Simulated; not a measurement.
## Habitual settings against a tight run: C₃N₄ (P1, 7 atoms in the cell)

Self-consistent single point.

```
C3N4
1.0
    2.39222     1.38115     3.56889
   -2.39222     1.38115     3.56889
    0.00000    -2.76229     3.56889
C N
3 4
Direct
  0.49298   0.48338   0.02094
  0.02560   0.49512   0.48064
  0.48920   0.02278   0.49447
  0.64637   0.17899   0.17303
  0.16256   0.66087   0.17216
  0.17708   0.16173   0.66015
  0.67122   0.66213   0.66361
```

Level of theory: PBEsol, harder PAW files (source: dft) made with PBE (plane waves).

Base settings: basis.ecutwfc = 870 eV; kpoints.mp_grid.grid = 6 6 6; hamiltonian.xc = pbesol; hamiltonian.pseudopotentials = {kind: paw, source: dft}; scf.occupations.method = fixed.

Tight run (finer mesh or higher cutoff; not a proven limit): basis.ecutwfc: 870 eV → 1220 eV; kpoints.mp_grid.grid: 6 6 6 → 9 9 9; scf.convergence.dr2_threshold: default (1e-07 eV) → 1e-09 eV. It gave top of the valence band (on the code's own zero) 4.94 eV; gap on the k-point mesh 1.46 eV; pressure 0.84 GPa; largest force (vector length) 3.196 eV/Å.

Quick runs, as changes from the base:
- A: the base itself
- B: basis.ecutwfc: 870 eV → 520 eV; kpoints.mp_grid.grid: 6 6 6 → 1 1 1; scf.occupations.method: fixed → fermi_dirac; scf.occupations.width: default → 0.272 eV
- C: basis.ecutwfc: 870 eV → 610 eV; kpoints.mp_grid.grid: 6 6 6 → 4 4 4; scf.occupations.method: fixed → methfessel_paxton; scf.occupations.width: default → 0.272 eV
- D: kpoints.mp_grid.grid: 6 6 6 → 4 4 4; scf.occupations.method: fixed → fermi_dirac; scf.occupations.width: default → 0.272 eV
- E: basis.ecutwfc: 870 eV → 435 eV; kpoints.mp_grid.grid: 6 6 6 → 8 8 8; scf.occupations.method: fixed → methfessel_paxton; kpoints.mp_grid.shift: default → 0.5 0.5 0.5; scf.occupations.width: default → 0.136 eV
- F: basis.ecutwfc: 870 eV → 695 eV; kpoints.mp_grid.grid: 6 6 6 → 2 2 2; kpoints.mp_grid.shift: default → 0.5 0.5 0.5

Energies are extrapolated to zero smearing width, which holds to low order in the width alone.

Dashes: gap of B, left out as unsure on this mesh or at this smearing; time of B, C, D, F, under 30 s.

Gaps are read on each run's own mesh, which may miss the band edges.

The count of work is k-points × plane waves × bands × iterations; it is no time. Core times come from one kind of shared machine and are given to one figure; runs under 30 s give none.

Pressures in the table are the program's without its Pulay estimate, at a fixed set of plane waves; the tight run's value above holds the estimate.

The starting cell comes from a database of computed structures (which also holds hypothetical and non-ambient phases and stackings), without a prior relaxation at this level. Its atoms were displaced at random from the sites of space group no. 160. In the base run, forces exceed 1 eV/Å.

| run | energy less tight (meV/atom) | pressure less tight (GPa) | largest miss in a force vector (eV/Å) | gap on the mesh less tight (eV) | count of work / tight | core time / tight (rough) |
|---|---|---|---|---|---|---|
| A | 0.6 | -0.01 | 0.001 | 0.000 | 0.14 | 0.1 |
| B | 1043.9 | -3.10 | 4.665 | – | 0.00049 | – |
| C | 33.3 | -3.58 | 0.028 | -0.003 | 0.027 | – |
| D | 3.7 | -0.03 | 0.110 | 0.023 | 0.048 | – |
| E | 474.1 | -28.71 | 0.265 | 0.003 | 0.12 | 0.1 |
| F | 14.7 | -1.36 | 0.155 | 0.213 | 0.0036 | – |

Among the runs at the tight run's level, the energy misses run from 0.6 to 1043.9 meV/atom.

Keys are those of the program.
